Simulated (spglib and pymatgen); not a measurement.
**Sr4FeMoO8 in Cmmm**

Space group Cmmm (No. 65); a = 5.5925 Å, b = 12.8144 Å, c = 5.6619 Å, α = 90.00°, β = 90.00°, γ = 90.00°

```json
[
 {"atom": "Sr", "site": "4i", "symmetry": "m2m", "x": "0.0000", "y": "0.3518", "z": "0.0000"},
 {"atom": "Sr", "site": "4j", "symmetry": "m2m", "x": "0.5000", "y": "0.3538", "z": "0.5000"},
 {"atom": "Fe", "site": "2a", "symmetry": "mmm", "x": "0.0000", "y": "0.0000", "z": "0.0000"},
 {"atom": "Mo", "site": "2c", "symmetry": "mmm", "x": "0.0000", "y": "0.5000", "z": "0.5000"},
 {"atom": "O", "site": "4i", "symmetry": "m2m", "x": "0.0000", "y": "0.1612", "z": "0.0000"},
 {"atom": "O", "site": "4j", "symmetry": "m2m", "x": "0.5000", "y": "0.1613", "z": "0.5000"},
 {"atom": "O", "site": "8o", "symmetry": ".m.", "x": "0.2543", "y": "0.0000", "z": "0.2509"}
]
```

Task: Do the factor-group analysis of the Γ-point phonons.

Result: Point group mmm, 14 atoms in the primitive cell, 42 modes. Γ = 6Ag + 5B1g + 2B2g + 5B3g + Au + 8B1u + 7B2u + 8B3u. Acoustic: B1u + B2u + B3u. IR active: 7B1u + 6B2u + 7B3u. Raman active: 6Ag + 5B1g + 2B2g + 5B3g. Silent: Au. (Labels as in phonopy's character tables, standard setting.)

The structure is the DFT-relaxed one (GGA, GGA+U or r2SCAN) of Materials Project entry mp-1218333. (spglib and pymatgen; tolerance 0.01 Å.)
